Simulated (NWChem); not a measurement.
System: CHClFNOSi; SMILES F[Si@H](OC#N)Cl

```xyz
7

N      0.3272    -3.3026    -0.0760
C      0.4057    -2.1614     0.1189
O      0.5234    -0.9053     0.3527
Si    -0.3225     0.3603    -0.3810
F     -1.7769     0.4065     0.2878
Cl     0.7078     2.0302     0.0921
H     -0.4367     0.1142    -1.8253
```
Atoms are numbered in this order, from 1.

Program: NWChem. Pople sets run with spherical d functions. Geometry: optimised at PBE0/def2-SVP.

For level PBE0/3-21G:

- highest occupied level (eV) = -9.06
- dipole (D) = 3.12

Q: What are these values for level PBE0/6-31+G*?

A: highest occupied level (eV): -9.26
dipole (D): 3.79
